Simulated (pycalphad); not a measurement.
Source of the numbers: pycalphad with the COST 507 light-alloy database (1999); pressure 1 atm. The database dates from 1999; later assessments differ in places, in temperatures and in the compounds included. Amounts are mole fractions of atoms. Kinetics are ignored, which matters at the lower temperatures.

Task: Give the equilibrium state of Cu-7.88Cr (at.%) at 1600 K.

Result: liquid, fraction 0.986, with 6.5 Cr at.%; bcc, fraction 0.014, with >99.99 Cr at.%.

Task: Give the equilibrium state of Cu-7.88Cr (at.%) at 500 K.

Result: fcc, fraction 0.921, with <0.01 Cr at.%; bcc, fraction 0.079, with >99.99 Cr at.%.
